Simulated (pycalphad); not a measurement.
An equivalent pycalphad script:

```python
from pycalphad import Database, equilibrium, calculate, variables as v
import numpy as np
db = Database('COST507.tdb')
comps = ['ZN', 'CU', 'VA']
phases = ['BCC_B2', 'CUZN_GAMMA', 'FCC_A1', 'HCP_A3', 'HCP_ZN', 'LIQUID']
eq = equilibrium(db, comps, phases, {v.X('CU'): 0.115, v.T: np.arange(1450, 349, -20), v.P: 101325, v.N: 1}, output=['HM', 'SM'])
```

All values are pycalphad results on the COST 507 light-alloy database (1999) (1 atm), not direct measurements. No gas phase is included, though pure Zn would boil below 1450 K. The database dates from 1999; later assessments differ in places, in temperatures and in the compounds included. Phase fractions are per mole of atoms. Diffusion is slow at the low end, where real alloys seldom reach equilibrium.

Results at three of the temperatures:

```
T = 1430.00 K, P = 101325 Pa, N = 1 mol of atoms
G = -102078 J/mol, H = 37649 J/mol, S = 97.71 J/(mol K)  (SER reference)
chemical potentials (J/mol): Zn -99990, Cu -118145
phase             fraction      x(Zn)      x(Cu)
LIQUID              1.0000     0.8850     0.1150
```

```
T = 970.00 K, P = 101325 Pa, N = 1 mol of atoms
G = -59743 J/mol, H = 23282 J/mol, S = 85.59 J/(mol K)  (SER reference)
chemical potentials (J/mol): Zn -57286, Cu -78653
phase             fraction      x(Zn)      x(Cu)
LIQUID              1.0000     0.8850     0.1150
```

```
T = 710.00 K, P = 101325 Pa, N = 1 mol of atoms
G = -39397 J/mol, H = 9208 J/mol, S = 68.46 J/(mol K)  (SER reference)
chemical potentials (J/mol): Zn -35279, Cu -71085
phase             fraction      x(Zn)      x(Cu)
HCP_A3              0.8474     0.8681     0.1319
LIQUID              0.1526     0.9790     0.0210
```

Changes of the phase set, refined by bisection:

```
T (K)  phases above    phases below
-----  ------------  --------------
870.2        liquid    hcp + liquid
694.4  hcp + liquid  hcp + hcp (Zn)
```

HCP_A3 is hcp. In Cu-Zn the hcp model also describes the ε phase near CuZn₄.
